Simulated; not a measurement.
The lowest doublet and quartet of FSi (SMILES F[Si]); geometries from B3LYP-D3(BJ)/def2-TZVP, each state relaxed from the structure named, with no frequency check.
Doublet at the quartet's geometry (charge 0, multiplicity 2):
```xyz
2

F      0.000     0.000    -0.990
Si     0.000     0.000     0.637
```

A positive gap puts the quartet lower; no zero-point energy. U- takes an unrestricted doublet. The quartet is unrestricted in single-reference levels. Active spaces average the two states.

Frozen-core correlation.

The values were computed with Gaussian orbitals. Each number belongs to the level named beside it.

Give the gap E(doublet) − E(quartet), vertical, at the quartet's geometry at the level U-MP2/cc-pV(D+d)Z.

-311 kJ/mol

Predict the gap E(doublet) − E(quartet), vertical, at the quartet's geometry from U-CCSDT(Q)/cc-pV(D+d)Z.

-338 kJ/mol

Predict the gap E(doublet) − E(quartet), vertical, at the quartet's geometry from FIC-MRCISD+Q on SA-CASSCF(3,4)/cc-pV(Q+d)Z.

-341 kJ/mol
